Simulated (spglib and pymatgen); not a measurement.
Sr(PrSe2)2: tetragonal, a = 9.0990 Å, b = 9.0990 Å, c = 9.0912 Å, α = 90.00°, β = 90.00°, γ = 90.00°.

Problem. Give the spacings of the planes (-2 2 1) and (3 -1 -2) and the angle between them.

Solution. d(-2 2 1) = 3.033 Å, d(3 -1 -2) = 2.431 Å, angle between normals 153.0°; both lie in the zone [-3 -1 -4].

Problem. Compute d for (123) and (3 -2 1) and their interplanar angle.

Solution. d(123) = 2.430 Å, d(3 -2 1) = 2.432 Å, angle between normals 81.8°; both lie in the zone [1 1 -1].

Problem. Give the spacings of the planes (-1 3 -1) and (2 -2 3) and the angle between them.

Solution. d(-1 3 -1) = 2.743 Å, d(2 -2 3) = 2.206 Å, angle between normals 143.5°; both lie in the zone [7 1 -4].

Structure: Materials Project mp-37859, relaxed with DFT. By spglib and pymatgen, symprec 0.01 Å.
